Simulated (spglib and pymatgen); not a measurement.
```cif
data_Ge24Se48
_chemical_formula_sum 'Ge24 Se48'
_space_group_name_H-M_alt 'Fdd2'
_space_group_IT_number 43
_space_group_name_Hall 'F 2 -2d'
_cell_length_a 12.32911
_cell_length_b 24.03197
_cell_length_c 7.94159
_cell_angle_alpha 90.000
_cell_angle_beta 90.000
_cell_angle_gamma 90.000
loop_
_atom_site_label
_atom_site_type_symbol
_atom_site_symmetry_multiplicity
_atom_site_Wyckoff_symbol
_atom_site_fract_x
_atom_site_fract_y
_atom_site_fract_z
_atom_site_occupancy
Ge1 Ge 8 a 0.25000 0.25000 0.24317 1
Ge2 Ge 16 b 0.37254 0.11022 0.24935 1
Se1 Se 16 b 0.03086 0.07627 0.18492 1
Se2 Se 16 b 0.08882 0.23412 0.07874 1
Se3 Se 16 b 0.06181 0.13096 0.71240 1
```

Q: List the strongest reflections for neutron radiation (λ = 1.5401 Å).

A: Simulated powder pattern, neutron, λ = 1.5401 Å (kinematic, ideal powder, no thermal factors, coherent scattering alone; the 30 strongest lines at most, above 1 %, up to 2θ = 90°):

```tsv
2θ (°)	I/Imax (%)	hkl
13.75	100	(111)
22.77	20	(151)
24.64	45	(311)
26.67	23	(202)
26.81	14	(331)
29.22	56	(171)
29.71	22	(080)
29.89	30	(420)
30.60	44	(242)
31.69	25	(062)
36.44	18	(133)
37.65	14	(422)
42.71	34	(551)
43.75	22	(173)
44.69	14	(620)
44.83	17	(353)
47.69	21	(2 12 0)
48.22	22	(044)
48.71	14	(373)
48.96	19	(193)
50.53	41	(622)
51.22	35	(1 13 1)
53.52	15	(4 10 2)
53.54	29	(393)
54.94	16	(1 11 3)
57.22	18	(444)
57.47	29	(5 11 1)
81.52	14	(2 20 0)+(953)
81.82	18	(2 16 4)
82.13	18	(7 15 1)
```

Coordinates from mp-1190257 of the Materials Project (computed, not measured). By spglib and pymatgen, symprec 0.01 Å.
